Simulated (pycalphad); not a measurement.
An equivalent pycalphad script:

```python
from pycalphad import Database, equilibrium, calculate, variables as v
import numpy as np
db = Database('COST507.tdb')
comps = ['SN', 'ZN', 'VA']
phases = ['BCT_A5', 'HCP_ZN', 'LIQUID']
eq = equilibrium(db, comps, phases, {v.X('ZN'): 0.46, v.T: np.arange(900, 299, -10), v.P: 101325, v.N: 1}, output=['HM', 'SM'])
```

Source of the numbers: pycalphad with the COST 507 light-alloy database (1999); pressure 1 atm. The database dates from 1999; later assessments differ in places, in temperatures and in the compounds included. Amounts are mole fractions of atoms.

Results at three of the temperatures:

```
T = 780.00 K, P = 101325 Pa, N = 1 mol of atoms
G = -49564 J/mol, H = 23874 J/mol, S = 94.15 J/(mol K)  (SER reference)
chemical potentials (J/mol): Sn -54768, Zn -43455
phase             fraction      x(Sn)      x(Zn)
LIQUID              1.0000     0.5400     0.4600
```

```
T = 520.00 K, P = 101325 Pa, N = 1 mol of atoms
G = -26766 J/mol, H = 12584 J/mol, S = 75.67 J/(mol K)  (SER reference)
chemical potentials (J/mol): Sn -29631, Zn -23402
phase             fraction      x(Sn)      x(Zn)
LIQUID              0.6995     0.7716     0.2284
HCP_ZN              0.3005   0.000899     0.9991
```

```
T = 420.00 K, P = 101325 Pa, N = 1 mol of atoms
G = -20249 J/mol, H = 3324 J/mol, S = 56.13 J/(mol K)  (SER reference)
chemical potentials (J/mol): Sn -22120, Zn -18053
phase             fraction      x(Sn)      x(Zn)
BCT_A5              0.5423     0.9957     0.0043
HCP_ZN              0.4577   0.000147     0.9999
```

Changes of the phase set, refined by bisection:

```json
[
 {"T (K)": "598.3", "phases above": "liquid", "phases below": "hcp (Zn) + liquid"},
 {"T (K)": "471.7", "phases above": "hcp (Zn) + liquid", "phases below": "bct (Sn) + hcp (Zn)"}
]
```

HCP_ZN is hcp (Zn); BCT_A5 is bct (Sn).
